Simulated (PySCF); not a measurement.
Sn(H)3(NMe2) (C2H9NSn), SMILES C[N](C)[SnH3].

Coordinates come from a B3LYP-D3(BJ)/def2-SVP optimisation. The structure was generated by enumeration; whether it is a known compound was not checked. The def2 effective core potentials stand for the cores of Sn; spin–orbit coupling is left out.

All values below come from TDDFT-PBE/def2-SVPD run with PySCF.

Vertical excitations. Gas-phase values at a fixed geometry. State labels are in the subgroup Cs.

### Question
Estimate the UV-visible absorptions. (Estimate from the structure and the level; the computed values follow.)

### Answer

| state | symmetry | energy (eV) | λ (nm) | f | main pairs |
|---|---|---|---|---|---|
| S1 | A' | 3.97 | 312 | 0.005 | HOMO→LUMO+1 81 %, HOMO→LUMO 19 % |
| S2 | A' | 4.14 | 299 | 0.039 | HOMO→LUMO 79 %, HOMO→LUMO+1 19 % |
| S3 | A" | 4.87 | 254 | 0.000 | HOMO→LUMO+2 100 % |
| S4 | A' | 5.16 | 240 | 0.017 | HOMO→LUMO+3 92 % |
| S5 | A' | 5.37 | 231 | 0.017 | HOMO→LUMO+4 93 % |
| S6 | A" | 5.83 | 213 | 0.001 | HOMO→LUMO+5 100 % |
| S7 | A' | 6.03 | 206 | 0.005 | HOMO→LUMO+6 99 % |
| S8 | A' | 6.24 | 199 | 0.039 | HOMO→LUMO+7 99 % |
| S9 | A" | 6.63 | 187 | 0.003 | HOMO→LUMO+8 100 % |
| S10 | A' | 6.81 | 182 | 0.048 | HOMO→LUMO+9 97 % |
| T1 | A' | 3.65 | 340 | 0 | HOMO→LUMO 97 % |
| T2 | A' | 3.92 | 316 | 0 | HOMO→LUMO+1 98 % |
| T3 | A" | 4.81 | 258 | 0 | HOMO→LUMO+2 100 % |
| T4 | A' | 4.90 | 253 | 0 | HOMO→LUMO+3 99 % |
Triplets are in the Tamm–Dancoff approximation, which puts them higher than full response would, so one can lie above its singlet here.
